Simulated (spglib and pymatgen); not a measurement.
Space group Pmn2₁ (No. 31); a = 8.227 Å, b = 7.255 Å, c = 6.884 Å, α = β = γ = 90.00°

| atom | site | symmetry | x | y | z |
|---|---|---|---|---|---|
| Ag | 4b | 1 | 0.2531 | 0.1730 | 0.0151 |
| Sn | 2a | m.. | 0.5000 | 0.3313 | 0.4984 |
| Hg | 2a | m.. | 0.0000 | 0.3503 | 0.5121 |
| S | 2a | m.. | 0.0000 | 0.3488 | 0.8864 |
| S | 4b | 1 | 0.2582 | 0.1650 | 0.3854 |
| S | 2a | m.. | 0.0000 | 0.6745 | 0.3546 |

In the conventional cell, repeated periodically, the Sn atom at (0.5000, 0.3313, 0.4984) of the first cell is replaced by Sc; no atom relaxes.

Question: What space group results, and how do the sites split?

Answer: Monoclinic, point group m (order 2, from 4), Pearson symbol mP16. Geometry alone; nothing is said of energy. Sites in one of the equivalent settings:

Space group Pm (No. 6); a = 6.8837 Å, b = 8.2270 Å, c = 7.2549 Å, α = 90.00°, β = 90.00°, γ = 90.00°

| atom | site | symmetry | x | y | z |
|---|---|---|---|---|---|
| Ag | 2c | 1 | 0.4849 | 0.2469 | 0.1730 |
| Ag | 2c | 1 | 0.9849 | 0.2531 | 0.8270 |
| Sn | 1a | m | 0.0016 | 0.0000 | 0.3313 |
| Sc | 1b | m | 0.5016 | 0.5000 | 0.6687 |
| Hg | 1a | m | 0.4879 | 0.0000 | 0.6497 |
| Hg | 1b | m | 0.9879 | 0.5000 | 0.3503 |
| S | 1a | m | 0.1136 | 0.0000 | 0.6512 |
| S | 1b | m | 0.6136 | 0.5000 | 0.3488 |
| S | 2c | 1 | 0.1146 | 0.2418 | 0.1650 |
| S | 2c | 1 | 0.6146 | 0.2582 | 0.8350 |
| S | 1a | m | 0.6454 | 0.0000 | 0.3255 |
| S | 1b | m | 0.1454 | 0.5000 | 0.6745 |

Structure: Materials Project mp-1214926, relaxed with DFT. Analysis: spglib and pymatgen, 0.01 Å.
